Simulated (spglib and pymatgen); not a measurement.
A powder of TcPbO$_{3}$ is cubic.

Simulated powder pattern, Co Kα, λ = 1.79026 Å (kinematic, ideal powder, no thermal factors, no anomalous dispersion; the 18 strongest lines at most, above 1 %, up to 2θ = 90°):

| 2θ (°) | I/Imax (%) |
|---|---|
| 17.05 | 7.2 |
| 32.97 | 8.7 |
| 34.49 | 100 |
| 40.03 | 39 |
| 43.80 | 8.0 |
| 52.80 | 5.3 |
| 57.90 | 40 |
| 60.83 | 3.3 |
| 68.27 | 1.1 |
| 69.17 | 43 |
| 72.72 | 12 |
| 75.34 | 1.6 |
| 82.19 | 2.6 |
| 86.40 | 6.8 |
| 88.92 | 1.5 |

Task: What lattice and cell parameters give these lines?

Result: With 1/d² = (h² + k² + l²)/a², the values of sin²θ stand in the ratios 3 : 11 : 12 : 16 : 19 : 27 : 32 : 35 : 43 : 44 : 48 : 51 : 59 : 64 : 67. Centring F, a = 10.461 Å, b = 10.461 Å, c = 10.461 Å, α = 90.00°, β = 90.00°, γ = 90.00°. Lines: 17.05° (111), 32.97° (311), 34.49° (222), 40.03° (400), 43.80° (331), 52.80° (511)+(333), 57.90° (440), 60.83° (531), 68.27° (533), 69.17° (622), 72.72° (444), 75.34° (711)+(551), 82.19° (553)+(731), 86.40° (800), 88.92° (733). The structure behind the pattern has space group Fd-3m, origin choice 1 (No. 227); the lines alone need not fix it.

Structure: Materials Project mp-687205, relaxed with DFT. (spglib and pymatgen; tolerance 0.01 Å.)
